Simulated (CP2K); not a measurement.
Band structure of Nb2CS (P1, 8 atoms in the cell).

```yaml
crystal:
  lattice:
    - [3.34360, 0.00000, 0.00000]
    - [-1.67180, 2.89564, 0.00000]
    - [0.00000, 0.00000, 11.58094]
  atoms:
    - { symbol: Nb, position: [0.65583, 0.33980, 0.91067] }
    - { symbol: Nb, position: [0.32728, 0.68051, 0.09625] }
    - { symbol: Nb, position: [0.33261, 0.66052, 0.40642] }
    - { symbol: Nb, position: [0.65711, 0.32986, 0.59613] }
    - { symbol: C, position: [0.00904, 0.01678, 0.99373] }
    - { symbol: C, position: [0.02013, 0.98942, 0.49783] }
    - { symbol: S, position: [0.34124, 0.66209, 0.74729] }
    - { symbol: S, position: [0.65677, 0.32102, 0.25169] }
```

Method: CP2K 2026.2 with LDA (Pade form), GPW, DZVP-MOLOPT-SR-GTH basis, GTH-PADE potentials (GTH_POTENTIALS).

Settings: CUTOFF = 500 Ry; REL_CUTOFF = 40 Ry; SMEAR/METHOD = FERMI_DIRAC; ELECTRONIC_TEMPERATURE = 580.23 K; KPOINTS/SCHEME = MONKHORST-PACK 5 5 2; GAMMA_CENTERED = T; XC_FUNCTIONAL = PADE; Nb/BASIS_SET = DZVP-MOLOPT-SR-GTH-q13; Nb/POTENTIAL = GTH-PADE-q13; C/BASIS_SET = DZVP-MOLOPT-SR-GTH-q4; C/POTENTIAL = GTH-PADE-q4; S/BASIS_SET = DZVP-MOLOPT-SR-GTH-q6; S/POTENTIAL = GTH-PADE-q6; METHOD = GPW.

The starting cell comes from a database of computed structures (which also holds hypothetical and non-ambient phases and stackings), without a prior relaxation at this level. Its atoms were displaced at random from the sites of space group no. 194. Spin polarisation is off. Values carry the incompleteness of an atom-centred basis.

Levels in eV from the Fermi level, bands 33 to 38:
```json
[
 {"point": "Γ", "33": "-1.66", "34": "-1.62", "35": "-1.48", "36": "-1.43", "37": "-1.03", "38": "-0.04"},
 {"point": "M", "33": "-3.17", "34": "-2.81", "35": "0.69", "36": "0.79", "37": "0.93", "38": "1.08"},
 {"point": "K", "33": "-2.09", "34": "-1.08", "35": "-1.02", "36": "-0.11", "37": "0.00", "38": "0.09"},
 {"point": "A", "33": "-1.67", "34": "-1.67", "35": "-1.59", "36": "-1.51", "37": "-0.57", "38": "-0.35"},
 {"point": "L", "33": "-3.33", "34": "-3.21", "35": "0.84", "36": "0.93", "37": "1.04", "38": "1.11"},
 {"point": "H", "33": "-1.48", "34": "-1.33", "35": "-1.05", "36": "-0.99", "37": "-0.15", "38": "-0.06"}
]
```

Bands cross the Fermi level along this path, so the cell is metallic at this level.

Higher empty bands are left out: an atom-centred basis made for the valence describes them poorly.
